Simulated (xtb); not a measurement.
C₂HO₂, doublet, at a GFN2-xTB geometry. Base run: GFN2-xTB (xtb 6.7.1).

Geometry (Å):
```xyz
5

C      0.3002     0.5765    -0.0032
C     -0.0462    -0.7410     0.0107
O      0.8166     1.6152    -0.0095
O     -1.1231    -1.3303    -0.0010
H      0.9277    -1.2920     0.0384
```
Charge 0, spin multiplicity 2.
All else is at xtb's defaults.
Base energy -12.81607 Eh.

Variants of this job, named by their change:

```tsv
change	ΔE vs base (kJ/mol)	dipole (D)	G_solv (kcal/mol)	SCF cycles
base	0.00	2.63	-	11
etemp = 5000	-21.86	2.35	-	11
acc = 1000	0.00	2.63	-	6
alpb = dmso	-25.16	2.91	-6.41	11
gbsa = chcl3	-19.07	3.04	-5.20	12
etemp = 10000	-109.5	2.04	-	11
file = coord	0.00	2.63	-	11
```

ALPB and GBSA are two models with their own fitted parameters for each solvent, which aren't always the measured dielectric constant.
